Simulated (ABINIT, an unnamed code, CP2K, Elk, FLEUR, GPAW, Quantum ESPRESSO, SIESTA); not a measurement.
# Code comparison for YN (P1, 2 atoms in the cell)

Self-consistent single point, at a second geometry (lattice scaled by 0.98). First geometry:

```xyz
2
Lattice="0.0000 2.4400 2.4400 2.4400 0.0000 2.4400 2.4400 2.4400 0.0000" Properties=species:S:1:pos:R:3 pbc="T T T"
Y      0.0316    -0.0163    -0.0369
N      2.4084     2.4563     2.4769
```

Shared settings, as the unnamed code writes them: kpoints.mp_grid.grid = 7 7 7; scf.occupations.method = fermi_dirac; scf.occupations.width = 0.05 eV. Potentials and cutoffs stand in the table.

```json
[
 {"code": "FLEUR", "model": "PBE, all-electron FLAPW (FLEUR), scalar-relativistic valence", "ΔF from the first geometry (meV/atom)": "42.5", "pressure (GPa)": "–", "largest force (eV/Å)": "–", "gap on the mesh (eV)": "0.482", "cutoff": "Kmax 4 1/bohr"},
 {"code": "CP2K", "model": "PBE, GPW, DZVP-MOLOPT-SR-GTH basis, GTH-PBE potentials (GTH_POTENTIALS)", "ΔF from the first geometry (meV/atom)": "49.3", "pressure (GPa)": "15.54", "largest force (eV/Å)": "0.273", "gap on the mesh (eV)": "0.463", "cutoff": "grid 500 Ry"},
 {"code": "SIESTA", "model": "GGA PBE, numerical atomic orbitals DZP, PseudoDojo PBE standard norm-conserving potentials (rewritten from UPF to PSML)", "ΔF from the first geometry (meV/atom)": "45.0", "pressure (GPa)": "14.91", "largest force (eV/Å)": "0.342", "gap on the mesh (eV)": "0.397", "cutoff": "grid 300 Ry"},
 {"code": "Quantum ESPRESSO", "model": "PBE, SSSP 1.1.2 efficiency (PBE) pseudopotentials", "ΔF from the first geometry (meV/atom)": "44.5", "pressure (GPa)": "14.37", "largest force (eV/Å)": "0.264", "gap on the mesh (eV)": "0.488", "cutoff": "45 Ry"},
 {"code": "Elk", "model": "PBE, all-electron FP-LAPW, Elk's shipped species files, default APW+lo basis", "ΔF from the first geometry (meV/atom)": "50.0", "pressure (GPa)": "–", "largest force (eV/Å)": "–", "gap on the mesh (eV)": "0.462", "cutoff": "default"},
 {"code": "ABINIT", "model": "PBE, norm-conserving pseudopotentials (PseudoDojo nc-sr-05 PBE standard)", "ΔF from the first geometry (meV/atom)": "45.4", "pressure (GPa)": "14.64", "largest force (eV/Å)": "0.269", "gap on the mesh (eV)": "0.486", "cutoff": "84 Ry"},
 {"code": "unnamed code", "model": "PBE, default PAW files", "ΔF from the first geometry (meV/atom)": "45.6", "pressure (GPa)": "14.40", "largest force (eV/Å)": "0.267", "gap on the mesh (eV)": "0.486", "cutoff": "default"},
 {"code": "GPAW", "model": "PBE, GPAW PAW datasets PBE (gpaw-data 1.0.1)", "ΔF from the first geometry (meV/atom)": "41.0", "pressure (GPa)": "–", "largest force (eV/Å)": "0.260", "gap on the mesh (eV)": "0.499", "cutoff": "900 eV"}
]
```

A dash marks a value that a program does not give, or that is left out as unsure.

Gaps are read on the mesh.

The spread over the programs that give each value: ΔF from the first geometry within 9.0 meV/atom; pressure within 1.17 GPa; largest force within 0.082 eV/Å; gap on the mesh within 0.102 eV.

CP2K and SIESTA use small atom-centred bases, whose incompleteness enters pressures, forces and empty levels differently from a plane-wave cutoff. FLEUR and Elk treat all electrons, but the usual bases taken here (sphere radii, linearisation, local orbitals, empty states) were not tested for convergence, so the values are no reference for the others. The unnamed code's pressure is given at a fixed set of plane waves, as the other plane-wave codes print theirs; with its correction for the finite basis it is 14.70 GPa (the shift of 0.30 GPa shows how far the cutoff is from converged). The pressure of GPAW is left out: its cutoff lies under the one at which its stress was checked. In the pressure, CP2K (by 1.14) lies more than 1 GPa from the median of the plane-wave programs.

The starting cell has typed, rounded lattice constants, without a prior relaxation at this level. Its atoms were displaced at random from the sites of space group no. 225. For this run, on top of that: lattice scaled by 0.98.

Keys are those of the unnamed code.
